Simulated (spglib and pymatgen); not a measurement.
YbAsPd: one structure

The cell below is in an arbitrary setting: basis, origin, orientation and order of atoms are not standard.

```cif
data_As3Pd3Yb3
_chemical_formula_sum 'As3 Pd3 Yb3'
_space_group_name_H-M_alt 'P 1'
_space_group_IT_number 1
_cell_length_a 4.20925
_cell_length_b 8.11091
_cell_length_c 6.93319
_cell_angle_alpha 115.303
_cell_angle_beta 90.000
_cell_angle_gamma 121.263
loop_
_space_group_symop_operation_xyz
  'x, y, z'
loop_
_atom_site_label
_atom_site_type_symbol
_atom_site_fract_x
_atom_site_fract_y
_atom_site_fract_z
_atom_site_occupancy
As1 As 0.43995 0.77933 0.45837 1
As2 As 0.10662 0.44599 0.79170 1
As3 As 0.27329 0.11266 0.12503 1
Pd1 Pd 0.01471 0.35408 0.36645 1
Pd2 Pd 0.53187 0.87124 0.12503 1
Pd3 Pd 0.77329 0.11266 0.88361 1
Yb1 Yb 0.27329 0.11266 0.54626 1
Yb2 Yb 0.69452 0.53389 0.12503 1
Yb3 Yb 0.85206 0.69143 0.70380 1
```

### Question
Reduce this cell to its standard setting and name the space group.

### Answer
Hexagonal, point group -6m2, Pearson symbol hP9; the primitive cell holds 9 atoms. Sites, in one of the equivalent choices of origin:

Space group P-62m (No. 189); a = 6.9332 Å, b = 6.9332 Å, c = 4.2092 Å, α = 90.00°, β = 90.00°, γ = 120.00°

```json
[
 {"atom": "Yb", "site": "3g", "symmetry": "m2m", "x": "0.4212", "y": "0.4212", "z": "0.5000"},
 {"atom": "As", "site": "2c", "symmetry": "-6..", "x": "0.3333", "y": "0.6667", "z": "0.0000"},
 {"atom": "As", "site": "1b", "symmetry": "-62m", "x": "0.0000", "y": "0.0000", "z": "0.5000"},
 {"atom": "Pd", "site": "3f", "symmetry": "m2m", "x": "0.0000", "y": "0.2414", "z": "0.0000"}
]
```

Coordinates from mp-8953 of the Materials Project (computed, not measured). (spglib and pymatgen; tolerance 0.01 Å.)
